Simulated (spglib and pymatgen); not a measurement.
## Yb₃Ni₁₃B₂ in P6/mmm

```cif
data_B2Ni13Yb3
_chemical_formula_sum 'Yb3 Ni13 B2'
_space_group_name_H-M_alt 'P6/mmm'
_space_group_IT_number 191
_space_group_name_Hall '-P 6 2'
_cell_length_a 4.90724
_cell_length_b 4.90724
_cell_length_c 10.72517
_cell_angle_alpha 90.000
_cell_angle_beta 90.000
_cell_angle_gamma 120.000
loop_
_atom_site_label
_atom_site_type_symbol
_atom_site_symmetry_multiplicity
_atom_site_Wyckoff_symbol
_atom_site_fract_x
_atom_site_fract_y
_atom_site_fract_z
_atom_site_occupancy
Yb1 Yb 1 a 0.00000 0.00000 0.00000 1
Yb2 Yb 2 e 0.00000 0.00000 0.32747 1
Ni1 Ni 6 i 0.50000 0.50000 0.13187 1
Ni2 Ni 4 h 0.33333 0.66667 0.31852 1
Ni3 Ni 3 g 0.50000 0.50000 0.50000 1
B1 B 2 c 0.33333 0.66667 0.00000 1
```

Question: Do the factor-group analysis of the Γ-point phonons.

Answer: Point group 6/mmm, 18 atoms in the primitive cell, 54 modes. Γ = 3A1g + 3B1g + B2g + 4E1g + 3E2g + 6A2u + 2B1u + 3B2u + 8E1u + 3E2u. Acoustic: A2u + E1u. IR active: 5A2u + 7E1u. Raman active: 3A1g + 4E1g + 3E2g. Silent: 3B1g + B2g + 2B1u + 3B2u + 3E2u. (Labels as in phonopy's character tables, standard setting.)

Coordinates from mp-865970 of the Materials Project (computed, not measured). Worked out with spglib and pymatgen to 0.01 Å.
